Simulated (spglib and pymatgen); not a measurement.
**Li$_{3}$H$_{3}$N$_{2}$ structure problem**

Space group Pm (No. 6); a = 3.729 Å, b = 3.460 Å, c = 5.143 Å, α = 90.00°, β = 91.83°, γ = 90.00°

```csv
atom,site,symmetry,x,y,z
Li,1a,m,0.4582,0.0000,0.7613
Li,1b,m,0.9626,0.5000,0.6834
Li,1a,m,0.6087,0.0000,0.3197
H,2c,1,0.0392,0.2293,0.0929
H,1b,m,0.3014,0.5000,0.3672
N,1a,m,0.9493,0.0000,0.9797
N,1b,m,0.4794,0.5000,0.5269
```

Task: List the spots of the zero-order Laue zone for the beam along [1 -1 0].

Result: one of each Friedel pair, out to 0.87 1/Å (kinematic intensities, thin crystal, no double diffraction; above 0.5 % of the strongest):

| hkl | g (1/Å) | d (Å) | I (%) |
|---|---|---|---|
| 001 | 0.195 | 5.141 | 29 |
| 002 | 0.389 | 2.570 | 12 |
| 110 | 0.394 | 2.536 | 15 |
| 1 1 -1 | 0.436 | 2.294 | 2.5 |
| 111 | 0.443 | 2.255 | 12 |
| 1 1 -2 | 0.548 | 1.825 | 100 |
| 112 | 0.560 | 1.786 | 46 |
| 003 | 0.584 | 1.714 | 5.6 |
| 1 1 -3 | 0.697 | 1.434 | 2.6 |
| 113 | 0.711 | 1.406 | 17 |
| 004 | 0.778 | 1.285 | 9.5 |
| 220 | 0.789 | 1.268 | 20 |
| 2 2 -1 | 0.808 | 1.237 | 1.4 |
| 221 | 0.816 | 1.225 | 13 |
| 1 1 -4 | 0.865 | 1.157 | 3.1 |
| 2 2 -2 | 0.872 | 1.147 | 3.5 |

The structure is the DFT-relaxed one (GGA, GGA+U or r2SCAN) of Materials Project entry mp-977164. (spglib and pymatgen; tolerance 0.01 Å.)
